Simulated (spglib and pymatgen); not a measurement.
CaGa in Cmcm

```cif
data_Ca4Ga4
_chemical_formula_sum 'Ca4 Ga4'
_space_group_name_H-M_alt 'Cmcm'
_space_group_IT_number 63
_space_group_name_Hall '-C 2c 2'
_cell_length_a 4.24950
_cell_length_b 11.33263
_cell_length_c 4.32819
_cell_angle_alpha 90.000
_cell_angle_beta 90.000
_cell_angle_gamma 90.000
loop_
_space_group_symop_operation_xyz
  'x, y, z'
  '-x, -y, -z'
  '-x, -y, z+1/2'
  'x, y, -z+1/2'
  'x, -y, -z'
  '-x, y, z'
  '-x, y, -z+1/2'
  'x, -y, z+1/2'
  'x+1/2, y+1/2, z'
  '-x+1/2, -y+1/2, -z'
  '-x+1/2, -y+1/2, z+1/2'
  'x+1/2, y+1/2, -z+1/2'
  'x+1/2, -y+1/2, -z'
  '-x+1/2, y+1/2, z'
  '-x+1/2, y+1/2, -z+1/2'
  'x+1/2, -y+1/2, z+1/2'
loop_
_atom_site_label
_atom_site_type_symbol
_atom_site_symmetry_multiplicity
_atom_site_Wyckoff_symbol
_atom_site_fract_x
_atom_site_fract_y
_atom_site_fract_z
_atom_site_occupancy
Ca1 Ca 4 c 0.00000 0.35566 0.25000 1
Ga1 Ga 4 c 0.00000 0.06499 0.25000 1
```

Do the factor-group analysis of the Γ-point phonons.

Point group mmm, 4 atoms in the primitive cell, 12 modes. Γ = 2Ag + 2B1g + 2B3g + 2B1u + 2B2u + 2B3u. Acoustic: B1u + B2u + B3u. IR active: B1u + B2u + B3u. Raman active: 2Ag + 2B1g + 2B3g. Silent: none. (Labels as in phonopy's character tables, standard setting.)

Coordinates from mp-6914 of the Materials Project (computed, not measured). Worked out with spglib and pymatgen to 0.01 Å.
